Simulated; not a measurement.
The structure below was handed to an optimiser as a first guess. Al(Me)2(NH3), multiplicity 4.

```xyz
13

Al     0.6860     0.1312     0.8492
C      1.3583     0.9929    -0.8782
H      2.2818     0.4870    -1.2445
H      1.6622     2.0411    -0.6804
H      0.6438     1.0633    -1.7206
C     -1.2863     0.5736     1.3713
H     -1.9136    -0.3409     1.5266
H     -1.8068     1.1818     0.6089
H     -1.3271     1.1464     2.3048
N      0.0178    -1.6440    -0.3858
H     -0.6754    -1.2312    -0.9865
H     -0.4223    -2.3911     0.1440
H      0.7815    -2.0100    -0.9088
```
Charge 0, spin multiplicity 4.

The numbers are results of PBE/def2-TZVP, unrestricted as run, not measurements.

After 148 energy evaluations the energy has fallen by 39.6 kcal/mol and it ends as a complex of CH6AlN + CH3 (closest contact H4···H7 3.0 Å). Against the intended bonding: No longer counted as bonds: Al1–C6 (2.09 → 4.44 Å). The end point (C1): not proven a minimum (small imaginary modes left: 13i cm⁻¹).

Final geometry:
```xyz
13

Al    -0.4425    -0.7128    -1.3798
C      0.8801     0.7673    -1.0726
H      1.7536     0.6906    -1.7367
H      1.2204     0.7911    -0.0256
H      0.3845     1.7274    -1.2795
C     -1.5550     1.9059     2.0244
H     -1.4828     1.1043     1.2875
H     -2.4592     2.0234     2.6177
H     -0.7333     2.6070     2.1531
N      0.4954    -2.4853    -0.7304
H      1.3283    -2.7110    -1.2825
H     -0.1593    -3.2662    -0.8317
H      0.7698    -2.4416     0.2561
```

At this level the state lies 87.1 kcal/mol above the end found at multiplicity 2. At the end point <S²> = 3.76. Which piece holds the spin is not read from the run. Distances between the pieces and their soft modes are only loosely converged. Bonds are judged by distance (1.2 times the sum of covalent radii, 1.32 for bridging hydrogen, 1.5 where pieces are held stiffly; atoms across a flat four-ring of two O, N, S or halogen bridges, and doubly bridged s-block atoms, are not joined).
